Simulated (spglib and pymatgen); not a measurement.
Simulated powder pattern, Fe Kα, λ = 1.93735 Å (kinematic, ideal powder, no thermal factors, no anomalous dispersion; the 14 strongest lines at most, above 1 %, up to 2θ = 90°):

```
2θ (°)  I/Imax (%)
------  ----------
29.06           23
31.70           11
39.92           64
43.54          100
45.08           32
51.52           37
53.20           44
55.16           26
60.24           10
69.69           11
73.89           16
78.84           23
83.19           13
84.53           31
```

Q: Pick the candidate that matches the pattern.
A) LaSi2Pt, Cmcm (No. 63), a = 4.3497 Å, b = 16.9155 Å, c = 4.2733 Å, α = β = γ = 90.00°
B) LaInPt, P-62m (No. 189), a = b = 7.7209 Å, c = 4.1845 Å, α = β = 90.00°, γ = 120.00°
C) TbInPt4, F-43m (No. 216), a = b = c = 7.5961 Å, α = β = γ = 90.00°
D) LaSiPt, I4₁md (No. 109), a = b = 4.2697 Å, c = 14.6113 Å, α = β = γ = 90.00°

A: B, LaInPt, P-62m (No. 189), a = b = 7.7209 Å, c = 4.1845 Å, α = β = 90.00°, γ = 120.00°

Other candidates: LaSiPt, DFT-relaxed, Materials Project mp-1206485; TbInPt4, DFT-relaxed, Materials Project mp-1024984; LaSi2Pt, DFT-relaxed, Materials Project mp-4283.

Coordinates from mp-20451 of the Materials Project (computed, not measured). (spglib and pymatgen; tolerance 0.01 Å.)
